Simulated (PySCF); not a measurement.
Isomers of CH5B3. All species are isolated molecules in the gas phase. One relaxed conformer stands for each flexible species; it need not be the lowest. Strings in code marks are SMILES.

The numbers are results of PBE-D3(BJ)/def2-TZVP // CAM-B3LYP-D3(BJ)/def2-TZVP (PySCF 2.14.0), not measurements. All candidates: neutral, multiplicity 1. Excitations are Tamm–Dancoff values on a coarser integration grid. The basis has no diffuse functions, so Rydberg states are missing or too high.

- HOMO–LUMO gap: 3.30 eV
- S1 excitation (TDA): 3.76 eV
- T1 excitation (TDA): 2.85 eV

Which member has these values?
A. `B=BBC`
B. `BBB=C`
C. `BB1BC1`

C, `BB1BC1`. The others give `BBB=C`: 3.00 eV, 3.37 eV, 2.38 eV; `B=BBC`: 0.30 eV, 0.42 eV, 1.94 eV
